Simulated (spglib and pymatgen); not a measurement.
```
CELL_PARAMETERS angstrom
      5.68383     0.00000     0.00000
     -2.84191     4.92234     0.00000
      0.00000     0.00000     7.25957
ATOMIC_POSITIONS crystal
  K  0.33333 0.66667 0.66430
  K  0.66667 0.33333 0.33570
  Na 0.00000 0.00000 0.50000
  Na 0.00000 0.00000 0.00000
  S  0.33333 0.66667 0.21546
  S  0.66667 0.33333 0.78454
  O  0.80989 0.61979 0.71140
  O  0.19011 0.38021 0.28860
  O  0.38021 0.19011 0.71140
  O  0.61979 0.80989 0.28860
  O  0.80989 0.19011 0.71140
  O  0.19011 0.80989 0.28860
  O  0.66667 0.33333 0.98616
  O  0.33333 0.66667 0.01384
```

Task: Give the reciprocal lattice vectors (with 2π) and the volume of the Brillouin zone.

Result: rows in 1/Å:
```
1.1054  0.6382  0.0000
0.0000  1.2765  0.0000
0.0000  0.0000  0.8655
```

Zone volume 1.221 Å⁻³.

Task: Reduce the Γ-centred 12×12×6 Monkhorst–Pack mesh by symmetry and time reversal: how many points are left?

Result: 100 of 864.

The structure is the DFT-relaxed one (GGA, GGA+U or r2SCAN) of Materials Project entry mp-555552. By spglib and pymatgen, symprec 0.01 Å.
